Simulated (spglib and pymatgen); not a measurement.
**BaLaMgRuO$_{6}$: one structure**

A powder of BaLaMgRuO6 is tetragonal.

Simulated powder pattern, Mo Kα, λ = 0.71073 Å (kinematic, ideal powder, no thermal factors, no anomalous dispersion; the 18 strongest lines at most, above 1 %, up to 2θ = 45°):

```tsv
2θ (°)	I/Imax (%)
8.76	18
10.18	9.6
14.29	100
14.42	54
17.58	23
20.09	18
20.44	33
24.81	25
25.03	49
28.81	23
29.07	10
32.07	11
32.53	9.0
32.59	12
35.59	11
38.33	13
38.58	14
38.73	11
```

Problem. Index the lines and give the lattice centring and cell parameters.

Solution. Centring I, a = b = 5.6647 Å, c = 8.1498 Å, α = β = γ = 90.00°. Lines: 8.76° (101), 10.18° (110), 14.29° (112), 14.42° (200), 17.58° (202), 20.09° (004), 20.44° (220), 24.81° (204), 25.03° (132)+(312), 28.81° (224), 29.07° (400), 32.07° (116), 32.53° (332), 32.59° (420)+(240), 35.59° (404), 38.33° (136)+(316), 38.58° (424)+(244), 38.73° (512)+(152). The structure behind the pattern has space group I-4 (No. 82); the lines alone need not fix it.

Structure: Materials Project mp-39249, relaxed with DFT. Analysis: spglib and pymatgen, 0.01 Å.
